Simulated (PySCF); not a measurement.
Gas-phase reaction: BH₂F + BF + F₂ = 2 BHF₂

Energies from PySCF, thermal terms from the rigid-rotor harmonic-oscillator model, ideal gas at 1 bar. † marks an energy on the PBE0/def2-TZVP geometry and frequencies; other levels use their own. MP2 freezes the core. 6-31G* has spherical d functions here. All species are closed-shell singlets. B3LYP is the form with VWN-RPA correlation. BH₂F: computed as isolated molecules; such fragments, hydroxides, amides, oligomers or adducts are transient or little studied in the gas. MP2 isn't extrapolated to the basis-set limit.

MP2/def2-TZVPP† gives ΔH°(298 K) = -1099 kJ.

### Question
What do HF/def2-TZVP†, B3LYP/def2-TZVP†, B3LYP/6-31G* give?

### Answer
HF/def2-TZVP†: -1093 kJ; B3LYP/def2-TZVP†: -1051 kJ; B3LYP/6-31G*: -1056 kJ. For scale, ΔH°(298 K) is -1099 kJ at this level, -1051 kJ at ωB97M-V/def2-TZVP†, and runs from -1112 to -954 kJ over the 20 levels computed.
